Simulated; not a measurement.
# para-terphenylene with amine ends, between Au (111) faces with adatoms

Where do the molecule's levels lie against the Fermi level, and what passes?

Program: an electronic-structure code. Level of theory: DFT PBE, plane waves, PAW; relaxation of a junction, electrodes held but for their tips, in the first sound run; inputs show where later runs differ. Results are calculated unless marked as measured.

## Step 1: The structure

The cell holds 110 atoms: 74 Au, 2 N, 18 C and 16 H. Its edges and angles: a = 8.825 Å, b = 8.825 Å, c = 36.918 Å, α = 90.0°, β = 90.0°, γ = 60.0°. Electrodes: Au (111) 3x3 face with an adatom; the apex atoms were set 15.638 Å apart; the free molecule is Nc1ccc(-c2ccc(-c3ccc(N)cc3)cc2)cc1. Regions: lower lead, 37 atoms (37 Au); bridge, 36 atoms (2 N, 18 C and 16 H); upper lead, 37 atoms (37 Au). The structure is stacked along c, and the current runs across the ab planes.

## Step 2: Relaxing the junction

The bridge and the electrodes' tips relax, while 72 atoms stay at the lead's spacing, so that the ends still repeat as a lead.

input.yaml reads:

```yaml
crystal:
  lattice:
    - [8.8246926292, 0.0, 0.0]
    - [4.4123463146, 7.6424079975, 0.0]
    - [0.0, 0.0, 36.917704253]
  atoms:
    - { symbol: Au, position: [0.722222222, 0.722222222, 0.0] }
    - { symbol: Au, position: [0.722222222, 0.055555556, 0.0] }
    - { symbol: Au, position: [0.722222222, 0.388888889, 0.0] }
    - { symbol: Au, position: [0.055555556, 0.722222222, 0.0] }
    - { symbol: Au, position: [0.055555556, 0.055555556, 0.0] }
    - { symbol: Au, position: [0.055555556, 0.388888889, 0.0] }
    - { symbol: Au, position: [0.388888889, 0.722222222, 0.0] }
    - { symbol: Au, position: [0.388888889, 0.055555556, 0.0] }
    - { symbol: Au, position: [0.388888889, 0.388888889, 0.0] }
    - { symbol: Au, position: [0.833333333, 0.833333333, 0.065057597] }
    - { symbol: Au, position: [0.833333333, 0.166666667, 0.065057597] }
    - { symbol: Au, position: [0.833333333, 0.5, 0.065057597] }
    - { symbol: Au, position: [0.166666667, 0.833333333, 0.065057597] }
    - { symbol: Au, position: [0.166666667, 0.166666667, 0.065057597] }
    - { symbol: Au, position: [0.166666667, 0.5, 0.065057597] }
    - { symbol: Au, position: [0.5, 0.833333333, 0.065057597] }
    - { symbol: Au, position: [0.5, 0.166666667, 0.065057597] }
    - { symbol: Au, position: [0.5, 0.5, 0.065057597] }
    - { symbol: Au, position: [0.944444444, 0.944444444, 0.130115194] }
    - { symbol: Au, position: [0.944444444, 0.277777778, 0.130115194] }
    - { symbol: Au, position: [0.944444444, 0.611111111, 0.130115194] }
    - { symbol: Au, position: [0.277777778, 0.944444444, 0.130115194] }
    - { symbol: Au, position: [0.277777778, 0.277777778, 0.130115194] }
    - { symbol: Au, position: [0.277777778, 0.611111111, 0.130115194] }
    - { symbol: Au, position: [0.611111111, 0.944444444, 0.130115194] }
    - { symbol: Au, position: [0.611111111, 0.277777778, 0.130115194] }
    - { symbol: Au, position: [0.611111111, 0.611111111, 0.130115194] }
    - { symbol: Au, position: [0.055555556, 0.055555556, 0.195172791] }
    - { symbol: Au, position: [0.055555556, 0.388888889, 0.195172791] }
    - { symbol: Au, position: [0.055555556, 0.722222222, 0.195172791] }
[... 7 lines left out ...]
    - { symbol: "N", position: [0.241306421, 0.60414008, 0.282044496] }
    - { symbol: C, position: [0.278859322, 0.589084329, 0.319127967] }
    - { symbol: C, position: [0.294633848, 0.719428658, 0.337158962] }
    - { symbol: C, position: [0.347306961, 0.698542219, 0.373460512] }
    - { symbol: C, position: [0.390871128, 0.54414516, 0.39236984] }
    - { symbol: C, position: [0.382149045, 0.410715833, 0.373508012] }
    - { symbol: C, position: [0.329599524, 0.432035252, 0.337195204] }
    - { symbol: C, position: [0.446354294, 0.521743011, 0.430523976] }
    - { symbol: C, position: [0.363900102, 0.473441457, 0.456865596] }
    - { symbol: C, position: [0.416599818, 0.45209653, 0.493179405] }
    - { symbol: C, position: [0.553635484, 0.478250314, 0.504418378] }
    - { symbol: C, position: [0.636089286, 0.526552317, 0.478076734] }
    - { symbol: C, position: [0.583389416, 0.547897528, 0.441762941] }
    - { symbol: C, position: [0.609120425, 0.455845919, 0.542572467] }
    - { symbol: C, position: [0.652675781, 0.301451842, 0.561482071] }
    - { symbol: C, position: [0.705351742, 0.280562538, 0.597783457] }
    - { symbol: C, position: [0.721138469, 0.410900601, 0.615814019] }
    - { symbol: C, position: [0.670407025, 0.567947258, 0.597746583] }
    - { symbol: C, position: [0.617854259, 0.589269503, 0.56143396] }
    - { symbol: "N", position: [0.758694369, 0.395842945, 0.652897335] }
    - { symbol: H, position: [0.19304747, 0.527410346, 0.273390286] }
    - { symbol: H, position: [0.168331849, 0.729630453, 0.273376636] }
    - { symbol: H, position: [0.265566592, 0.839339209, 0.323174007] }
    - { symbol: H, position: [0.354107882, 0.804685818, 0.386908493] }
    - { symbol: H, position: [0.419701003, 0.286848331, 0.386816784] }
    - { symbol: H, position: [0.329035989, 0.324021237, 0.323190334] }
    - { symbol: H, position: [0.255713694, 0.453749391, 0.449362633] }
    - { symbol: H, position: [0.347743628, 0.416544697, 0.512827314] }
    - { symbol: H, position: [0.744276141, 0.546243801, 0.485579615] }
    - { symbol: H, position: [0.652245448, 0.583449352, 0.422115] }
    - { symbol: H, position: [0.645865993, 0.195312425, 0.548034442] }
    - { symbol: H, position: [0.734411741, 0.160654591, 0.611768617] }
    - { symbol: H, position: [0.670980154, 0.675957164, 0.611751132] }
    - { symbol: H, position: [0.580309515, 0.713134948, 0.54812507] }
    - { symbol: H, position: [0.8316616, 0.270352097, 0.661565378] }
    - { symbol: H, position: [0.806961015, 0.472566553, 0.661551279] }
[... 29 lines left out ...]
    - { symbol: Au, position: [0.611111111, 0.944444444, 0.934942403] }
    - { symbol: Au, position: [0.611111111, 0.277777778, 0.934942403] }
    - { symbol: Au, position: [0.944444444, 0.611111111, 0.934942403] }
    - { symbol: Au, position: [0.944444444, 0.944444444, 0.934942403] }
    - { symbol: Au, position: [0.944444444, 0.277777778, 0.934942403] }
    - { symbol: Au, position: [0.277777778, 0.611111111, 0.934942403] }
    - { symbol: Au, position: [0.277777778, 0.944444444, 0.934942403] }
    - { symbol: Au, position: [0.277777778, 0.277777778, 0.934942403] }
kpoints:
  mp_grid: { grid: [2, 2, 1] }
scf:
  occupations: { method: fermi_dirac, width: 0.1 }
hamiltonian:
  xc: pbe
relax:
  constraints:
    - { sites: [0, 1, 2, 3, 4, 5, 6, 7, 8, 9, 10, 11, 12, 13, 14, 15, 16, 17, 18, 19, 20, 21, 22, 23, 24, 25, 26, 27, 28, 29, 30, 31, 32, 33, 34, 35, 74, 75, 76, 77, 78, 79, 80, 81, 82, 83, 84, 85, 86, 87, 88, 89, 90, 91, 92, 93, 94, 95, 96, 97, 98, 99, 100, 101, 102, 103, 104, 105, 106, 107, 108, 109] }
  f_tol: 0.05
  max_steps: 35
```

Started as:

```console
$ dft run input.yaml --threads 16 --pin off --max-ram 61440MiB --backend cuda --events-out ev --progress --plain --runs-dir out --max-vram 78GiB
```

Numbers of over 12 decimals in the logs are rounded to 6 here.

Output:

```text
Warning: at least one further symmetry operation maps every atom of the structure, as the run holds it, onto an atom to within 2.54e-5 (fractional), and is not used: no operation is sought that the atoms, as the run holds them, miss by more than 2.00e-5, twice crystal.symmetry.tolerance (1.0e-5). The run uses 1 unitary operations. The run imposes no operation that its atoms and lattice do not hold. Figures that only  [...]
Engine: dft, aarch64-unknown-linux-gnu
Pseudopotentials: kind: paw
Pseudopotential: Au, paw, valence charge 19, recommended cutoff 420 eV (normal), Au.paw
Pseudopotential: N, paw, valence charge 5, recommended cutoff 420 eV (normal), N.paw
Pseudopotential: C, paw, valence charge 4, recommended cutoff 420 eV (normal), C.paw
Pseudopotential: H, paw, valence charge 1, recommended cutoff 420 eV (normal), H.paw
Functional definition: PBE
  parameter kappa = 0.804
  parameter beta = 0.066725
  exchange = pbe_x(kappa = kappa, mu = beta*pi^2/3)
  correlation = pbe_c(beta = beta)
[...]
Crystal: 110 atoms, lattice volume = 2489.800 Å³
Basis set: ecut = 420 eV, 48645 PW (Γ), exchange–correlation on 120×120×500 points (8 copies of the dense FFT grid, shifted against one another)
Bands: 903, of which v1, the nominal top of the filled ones, is band 752 counted from 1 (751 counted from 0)
Symmetry: 1 space group operations
Space group: P1 (ITA 1), of the structure as read, at distance tolerance 1.4e-4 Å
k-points: 4
Non-local potential: Au, projectors of the file, l = 0: 3, l = 1: 2, l = 2: 2, l = 3: 1
Non-local potential: N, projectors of the file, l = 0: 2, l = 1: 2, l = 2: 1
Non-local potential: C, projectors of the file, l = 0: 2, l = 1: 2, l = 2: 1
Non-local potential: H, projectors of the file, l = 0: 2, l = 1: 1
PAW form: soft (Blöchl's): semilocal exchange-correlation on the pseudo side does not see the compensation charge
PAW one-centre angular grid: Au, 590 points (default); XC on 64 Gauss nodes
PAW one-centre angular grid: N, 110 points (default); XC on 64 Gauss nodes
PAW one-centre angular grid: C, 110 points (default); XC on 64 Gauss nodes
PAW one-centre angular grid: H, 110 points (default); XC on 64 Gauss nodes
Initial density: superposition of atomic densities (neutral atoms: chi_scale 0, normalization atom), corrected by the library's trained network
Initial wavefunctions: pseudopotential atomic-orbital guess
[...]
Functional: x = pbe(κ = 0.804, μ = 0.219515), c = pbe(β = 0.066725)
SCF iter   1: F=—  HF=-978581.046200 eV  |F-HF|=—  |Δ(HF+E_count)|=         —  Δρ=3.62e-3  dr2=8.24e0  ethr=1.77e-3  ⟨swp⟩=5.0  Hψ=12646  notcnv=0  defer=419
preconditioner: auto → LDOS  [metal: Δε(μ)=0.129 eV  Ē_g=9.079 eV  σ=0.100 eV  W_gap=0.29  n_scr=688 (ndim 8)  ℏωp=22.5 eV  f_vac=0.351  D(μ)=40.53/eV (n_scr^D=218)  β→1.0]
SCF iter   2: F=—  HF=-978580.967097 eV  |F-HF|=—  |Δ(HF+E_count)|=   7.91e-2  Δρ=2.64e-3  dr2=3.18e-1  ethr=5.48e-4  ⟨swp⟩=2.2  Hψ=5543  notcnv=0  defer=420
[...]
SCF iter   7: F=-978580.911459 eV  HF=-978580.911484 eV  |F-HF|=2.49e-5  |Δ(HF+E_count)|=   1.99e-5  Δρ=1.81e-5  dr2=2.82e-5  ethr=4.16e-9  ⟨swp⟩=2.0  Hψ=11037  notcnv=0
SCF 1 converged in 7 iterations: F = -978580.911459 eV  dr2 = 2.82e-5
  greatest PAW one-centre occupation: 1.000 electrons in one spin orbital (limit 2), on the Au atom at site 75 (counted from 0), in its partial waves of l = 0
relax step   1: F+E_penalty+E_count = -978580.91145934 eV  Δ(F+E_penalty+E_count) = +0.000e0 eV  max|allowed force component| = 1.324e0 eV/Å  Δτ_max = 0.0000 Å  (7 SCF iters, dr2 threshold 6.25e-5 eV, accepted)
[...]
iter 1 solved again at ethr=1.52e-5 eV; its pass at ethr=3.10e-3 eV (dr2=2.29e-1 eV) is discarded
[...]
SCF 2 converged in 6 iterations: F = -978581.197074 eV  dr2 = 1.30e-5
[...]
SCF 3 converged in 7 iterations: F = -978581.306025 eV  dr2 = 2.19e-6
[...]
SCF 4 converged in 9 iterations: F = -978581.349327 eV  dr2 = 2.02e-8
[...]
SCF 5 converged in 9 iterations: F = -978581.370571 eV  dr2 = 1.84e-8
[...]
SCF 6 converged in 7 iterations: F = -978581.380960 eV  dr2 = 8.17e-7
[...]
SCF 7 converged in 7 iterations: F = -978581.385985 eV  dr2 = 3.21e-7
[...]
SCF 8 converged in 4 iterations: F = -978581.385985 eV  dr2 = 1.82e-8
[...]
SCF converged after 4 iterations
[...]
- { symbol: C, position: [0.617402, 0.554995, 0.477123] }
    - { symbol: C, position: [0.545919, 0.588439, 0.442573] }
    - { symbol: C, position: [0.642041, 0.435614, 0.539773] }
    - { symbol: C, position: [0.678235, 0.283038, 0.558713] }
    - { symbol: C, position: [0.725536, 0.262382, 0.594966] }
    - { symbol: C, position: [0.737186, 0.395561, 0.613027] }
    - { symbol: C, position: [0.711526, 0.543944, 0.594138] }
    - { symbol: C, position: [0.664622, 0.562979, 0.557848] }
    - { symbol: N, position: [0.756542, 0.388376, 0.651144] }
    - { symbol: H, position: [0.190514, 0.540413, 0.273687] }
    - { symbol: H, position: [0.175779, 0.735235, 0.273251] }
    - { symbol: H, position: [0.250300, 0.854766, 0.325222] }
    - { symbol: H, position: [0.331447, 0.820506, 0.390260] }
    - { symbol: H, position: [0.362913, 0.317641, 0.391328] }
    - { symbol: H, position: [0.278388, 0.353066, 0.326558] }
    - { symbol: H, position: [0.286807, 0.406199, 0.450721] }
    - { symbol: H, position: [0.412942, 0.347895, 0.512239] }
    - { symbol: H, position: [0.713186, 0.593792, 0.484221] }
    - { symbol: H, position: [0.587050, 0.652097, 0.422703] }
    - { symbol: H, position: [0.668538, 0.179488, 0.544683] }
    - { symbol: H, position: [0.749689, 0.145228, 0.609721] }
    - { symbol: H, position: [0.721618, 0.646919, 0.608384] }
    - { symbol: H, position: [0.637089, 0.682345, 0.543614] }
    - { symbol: H, position: [0.824217, 0.264756, 0.661691] }
    - { symbol: H, position: [0.809490, 0.459574, 0.661255] }
    - { symbol: Au, position: [0.491944, 0.505847, 0.682384] }
    - { symbol: Au, position: [0.277778, 0.277777778, 0.739769613] }
    - { symbol: Au, position: [0.277778, 0.611111111, 0.739769613] }
    - { symbol: Au, position: [0.277778, 0.944444, 0.739769613] }
    - { symbol: Au, position: [0.611111, 0.277777778, 0.739769613] }
    - { symbol: Au, position: [0.611111111, 0.611111111, 0.739769613] }
    - { symbol: Au, position: [0.611111, 0.944444, 0.739769613] }
    - { symbol: Au, position: [0.944444, 0.277777778, 0.739769613] }
    - { symbol: Au, position: [0.944444, 0.611111111, 0.739769613] }
    - { symbol: Au, position: [0.944444444, 0.944444, 0.739769613] }
    - { symbol: Au, position: [0.388889, 0.388889, 0.804827209] }
    - { symbol: Au, position: [0.388889, 0.722222222, 0.804827209] }
    - { symbol: Au, position: [0.388889, 0.055556, 0.804827209] }
    - { symbol: Au, position: [0.722222, 0.388889, 0.804827209] }
    - { symbol: Au, position: [0.722222, 0.722222222, 0.804827209] }
    - { symbol: Au, position: [0.722222222, 0.055556, 0.804827209] }
    - { symbol: Au, position: [0.055556, 0.388889, 0.804827209] }
    - { symbol: Au, position: [0.055556, 0.722222222, 0.804827209] }
    - { symbol: Au, position: [0.055555556, 0.055556, 0.804827209] }
    - { symbol: Au, position: [0.500000, 0.500000, 0.869884806] }
    - { symbol: Au, position: [0.500000, 0.833333, 0.869884806] }
    - { symbol: Au, position: [0.500000, 0.166667, 0.869884806] }
    - { symbol: Au, position: [0.833333, 0.500000, 0.869884806] }
    - { symbol: Au, position: [0.833333333, 0.833333, 0.869884806] }
    - { symbol: Au, position: [0.833333, 0.166667, 0.869884806] }
    - { symbol: Au, position: [0.166667, 0.500000, 0.869884806] }
    - { symbol: Au, position: [0.166667, 0.833333, 0.869884806] }
    - { symbol: Au, position: [0.166667, 0.166667, 0.869884806] }
    - { symbol: Au, position: [0.611111111, 0.611111111, 0.934942403] }
    - { symbol: Au, position: [0.611111, 0.944444, 0.934942403] }
    - { symbol: Au, position: [0.611111, 0.277777778, 0.934942403] }
    - { symbol: Au, position: [0.944444, 0.611111111, 0.934942403] }
    - { symbol: Au, position: [0.944444444, 0.944444, 0.934942403] }
    - { symbol: Au, position: [0.944444, 0.277777778, 0.934942403] }
    - { symbol: Au, position: [0.277778, 0.611111111, 0.934942403] }
    - { symbol: Au, position: [0.277778, 0.944444, 0.934942403] }
    - { symbol: Au, position: [0.277778, 0.277777778, 0.934942403] }
```

Run time: 23 s. Hardware: 1 × NVIDIA GB200 with 16 threads of Arm Neoverse V2, shared host; peak memory 1.9 GiB.

Relaxation path:

```csv
step,energy less that of the first step (eV),largest force component (eV/Å)
1,0.0000,1.3235
2,-0.2856,0.5906
3,-0.3946,0.1367
4,-0.4379,0.1326
5,-0.4591,0.1045
6,-0.4695,0.0831
7,-0.4745,0.0306
8,-0.4745,0.0307
```

The atoms that moved most (Å):

```csv
atom,dx,dy,dz,length
H65,0.272,-0.525,-0.022,0.592
H67,-0.272,0.525,0.022,0.592
H62,-0.365,0.235,0.167,0.465
H71,0.365,-0.235,-0.167,0.465
H63,-0.319,0.222,0.124,0.408
H70,0.319,-0.222,-0.124,0.408
C43,-0.297,0.201,0.132,0.382
C56,0.297,-0.201,-0.132,0.382
```

Numbers from this step:

```
energy at zero smearing : -978580.7807 eV
```

The largest force component on a free atom ends at 0.031 eV/Å, under the limit of 0.05. The apex atoms end 15.87 Å apart, and their nearest bridge atoms lie at 2.33 Å (Au–N) and 2.33 Å (Au–N).

[end of part 1 of 3]

[Logs are printed without paths, hosts, clocks, repeated set-up lines and the standing remarks that a program may print on its own settings, such as how far it seeks lower states.]

[Hosts, paths, dates, database ids (printed as entryN), source tags and the programs' standing remarks are cut or masked in the printed files.]
